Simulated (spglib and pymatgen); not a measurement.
## YSiNi in Pnma

Space group Pnma (No. 62); a = 6.864 Å, b = 4.143 Å, c = 7.159 Å, α = β = γ = 90.00°

```tsv
atom	site	symmetry	x	y	z
Y	4c	.m.	0.4914	0.2500	0.2023
Si	4c	.m.	0.1923	0.7500	0.0882
Ni	4c	.m.	0.1840	0.2500	0.9200
```

Task: Do the factor-group analysis of the Γ-point phonons.

Result: Point group mmm, 12 atoms in the primitive cell, 36 modes. Γ = 6Ag + 3B1g + 6B2g + 3B3g + 3Au + 6B1u + 3B2u + 6B3u. Acoustic: B1u + B2u + B3u. IR active: 5B1u + 2B2u + 5B3u. Raman active: 6Ag + 3B1g + 6B2g + 3B3g. Silent: 3Au. (Labels as in phonopy's character tables, standard setting.)

Structure: Materials Project mp-20557, relaxed with DFT. Worked out with spglib and pymatgen to 0.01 Å.
